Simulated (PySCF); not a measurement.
Gas-phase reaction: 3 CH3NH2 + 3 C4H2 = 3 CH2NH + 2 C6H6

Method: PySCF energies (xtb for GFN2) plus ideal-gas RRHO corrections (1 bar). † marks an energy on the PBE0/def2-TZVP geometry and frequencies; other levels use their own. CCSD(T) freezes the core. 6-31G* has spherical d functions here. All species are closed-shell singlets. B3LYP is the form with VWN-RPA correlation. CH2NH: computed as isolated molecules; such fragments, hydroxides, amides, oligomers or adducts are transient or little studied in the gas. CCSD(T) isn't extrapolated to the basis-set limit.

```
level               ΔH°(298 K), kJ
------------------  --------------
B3LYP/6-31G*                  -962
B3LYP/def2-TZVP†              -871
CCSD(T)/def2-SVP†             -947
GFN2-xTB                       ___
r2SCAN/def2-TZVP†              ___
LDA/def2-TZVP†                 ___
ωB97X-V/def2-TZVP†            -969
```

Q: Complete the blanks.

A: 
- GFN2-xTB, ΔH°(298 K), kJ: -820
- r2SCAN/def2-TZVP†, ΔH°(298 K), kJ: -938
- LDA/def2-TZVP†, ΔH°(298 K), kJ: -1011
